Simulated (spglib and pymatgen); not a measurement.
Space group I4/mcm (No. 140); a = b = 8.1247 Å, c = 15.2626 Å, α = β = γ = 90.00°

| atom | site | symmetry | x | y | z |
|---|---|---|---|---|---|
| Yb | 4c | 4/m.. | 0.0000 | 0.0000 | 0.0000 |
| Yb | 16l | ..m | 0.3256 | 0.1744 | 0.1432 |
| Sn | 4a | 422 | 0.0000 | 0.0000 | 0.2500 |
| Sn | 8h | m.2m | 0.1260 | 0.3740 | 0.0000 |

In the conventional cell, repeated periodically, the Sn atom at (0.1260, 0.3740, 0.0000) of the first cell is replaced by Sc; no atom relaxes.

Question: What space group results, and how do the sites split?

Answer: Orthorhombic, point group mm2 (order 4, from 16), Pearson symbol oS64. Geometry alone; nothing is said of energy. Sites in one of the equivalent settings:

Space group Amm2 (No. 38); a = 15.263 Å, b = c = 11.490 Å, α = β = γ = 90.00°

```json
[
 {"atom": "Yb", "site": "4d", "symmetry": "m..", "x": "0.0000", "y": "0.2500", "z": "0.2500"},
 {"atom": "Yb", "site": "8f", "symmetry": "1", "x": "0.3568", "y": "0.1744", "z": "0.0000"},
 {"atom": "Yb", "site": "8f", "symmetry": "1", "x": "0.1432", "y": "0.3256", "z": "0.0000"},
 {"atom": "Yb", "site": "4c", "symmetry": ".m.", "x": "0.3568", "y": "0.0000", "z": "0.3256"},
 {"atom": "Yb", "site": "4c", "symmetry": ".m.", "x": "0.1432", "y": "0.0000", "z": "0.1744"},
 {"atom": "Yb", "site": "4c", "symmetry": ".m.", "x": "0.3568", "y": "0.0000", "z": "0.6744"},
 {"atom": "Yb", "site": "4c", "symmetry": ".m.", "x": "0.1432", "y": "0.0000", "z": "0.8256"},
 {"atom": "Sn", "site": "8f", "symmetry": "1", "x": "0.2500", "y": "0.2500", "z": "0.2500"},
 {"atom": "Sn", "site": "4d", "symmetry": "m..", "x": "0.0000", "y": "0.1260", "z": "0.0000"},
 {"atom": "Sc", "site": "2a", "symmetry": "mm2", "x": "0.0000", "y": "0.0000", "z": "0.6260"},
 {"atom": "Sn", "site": "2a", "symmetry": "mm2", "x": "0.0000", "y": "0.0000", "z": "0.3740"},
 {"atom": "Yb", "site": "4e", "symmetry": "m..", "x": "0.5000", "y": "0.2500", "z": "0.2500"},
 {"atom": "Sn", "site": "4e", "symmetry": "m..", "x": "0.5000", "y": "0.1260", "z": "0.5000"},
 {"atom": "Sn", "site": "2b", "symmetry": "mm2", "x": "0.5000", "y": "0.5000", "z": "0.6260"},
 {"atom": "Sn", "site": "2b", "symmetry": "mm2", "x": "0.5000", "y": "0.5000", "z": "0.3740"}
]
```

The structure is the DFT-relaxed one (GGA, GGA+U or r2SCAN) of Materials Project entry mp-1188350. By spglib and pymatgen, symprec 0.01 Å.
